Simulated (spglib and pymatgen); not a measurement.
The cell below is in an arbitrary setting: basis, origin, orientation and order of atoms are not standard.

```cif
data_B2Co8Sm2
_chemical_formula_sum 'B2 Co8 Sm2'
_space_group_name_H-M_alt 'P 1'
_space_group_IT_number 1
_cell_length_a 6.82150
_cell_length_b 8.48969
_cell_length_c 5.05390
_cell_angle_alpha 72.684
_cell_angle_beta 90.000
_cell_angle_gamma 143.466
loop_
_space_group_symop_operation_xyz
  'x, y, z'
loop_
_atom_site_label
_atom_site_type_symbol
_atom_site_fract_x
_atom_site_fract_y
_atom_site_fract_z
_atom_site_occupancy
B1 B 0.06135 0.09606 0.08981 1
B2 B 0.72801 0.76273 0.75648 1
Co1 Co 0.10609 0.92939 0.42314 1
Co2 Co 0.60609 0.42939 0.92314 1
Co3 Co 0.22801 0.76273 0.75648 1
Co4 Co 0.10609 0.92939 0.92314 1
Co5 Co 0.18327 0.42939 0.92314 1
Co6 Co 0.56135 0.09606 0.08981 1
Co7 Co 0.68327 0.92939 0.92314 1
Co8 Co 0.68327 0.92939 0.42314 1
Sm1 Sm 0.39468 0.42939 0.42314 1
Sm2 Sm 0.89468 0.42939 0.42314 1
```

Problem. Find the space group, the conventional cell and the occupied Wyckoff positions.

Solution. Hexagonal, point group 6/mmm, Pearson symbol hP12; the primitive cell holds 12 atoms. Sites, in one of the equivalent choices of origin:

Space group P6/mmm (No. 191); a = b = 5.054 Å, c = 6.822 Å, α = β = 90.00°, γ = 120.00°

```
atom  site  symmetry       x       y       z
----  ----  --------  ------  ------  ------
Sm      1a     6/mmm  0.0000  0.0000  0.0000
Sm      1b     6/mmm  0.0000  0.0000  0.5000
Co      2c      -6m2  0.3333  0.6667  0.0000
Co      6i       2mm  0.5000  0.5000  0.2886
B       2d      -6m2  0.3333  0.6667  0.5000
```

Structure: Materials Project mp-1102597, relaxed with DFT. Analysis: spglib and pymatgen, 0.01 Å.
